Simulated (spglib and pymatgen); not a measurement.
Simulated powder pattern, Fe Kα, λ = 1.93735 Å (kinematic, ideal powder, no thermal factors, no anomalous dispersion; the 14 strongest lines at most, above 1 %, up to 2θ = 90°):

```csv
2θ (°),I/Imax (%)
31.41,100
43.42,27
46.55,8.7
53.68,20
57.24,9.0
65.55,14
72.18,29
74.89,1.2
76.77,12
77.44,4.9
84.17,10
86.39,13
```

Q: To which candidate does the pattern belong?
(A) Rb2ZnF4, I4/mmm (No. 139), a = b = 4.1228 Å, c = 13.6825 Å, α = β = γ = 90.00°
(B) MnZn2N3, Cmc2₁ (No. 36), a = 9.4671 Å, b = 5.4952 Å, c = 5.1854 Å, α = β = γ = 90.00°
(C) ZnPdF6, R-3, hexagonal axes (No. 148), a = b = 4.9370 Å, c = 13.6669 Å, α = β = 90.00°, γ = 120.00°
(D) MnZnF6, R-3, hexagonal axes (No. 148), a = b = 4.9025 Å, c = 13.3052 Å, α = β = 90.00°, γ = 120.00°

A: D, MnZnF6, R-3, hexagonal axes (No. 148), a = b = 4.9025 Å, c = 13.3052 Å, α = β = 90.00°, γ = 120.00°

Other candidates: MnZn2N3, DFT-relaxed, Materials Project mp-1029354; Rb2ZnF4, DFT-relaxed, Materials Project mp-1025286; ZnPdF6, DFT-relaxed, Materials Project mp-13983.

Coordinates from mp-1386276 of the Materials Project (computed, not measured). Worked out with spglib and pymatgen to 0.01 Å.
